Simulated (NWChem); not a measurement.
|  | SMILES | formula | geometry optimised at |
|---|---|---|---|
| A | C(/Cl)=C(\F)C | C3H4ClF | B3LYP/6-31G* (spherical d) |
| B | OB(Br)Br | BHOBr2 | PBE0/def2-SVP |
| C | N[Si](N)(N)N | SiN4H8 | B3LYP/6-31G* (spherical d) |
| D | OB(O)C[SiH2]F | CH6BFO2Si | B3LYP/6-31G* (spherical d) |

Q: Rank by lowest singlet excitation energy, lowest first, as NWChem gives it at B3LYP/3-21G, TDA. Flexible species stand in one conformer each, which need not be the lowest.

A: B (6.04 eV), A (6.36 eV), C (6.95 eV), D (7.71 eV)
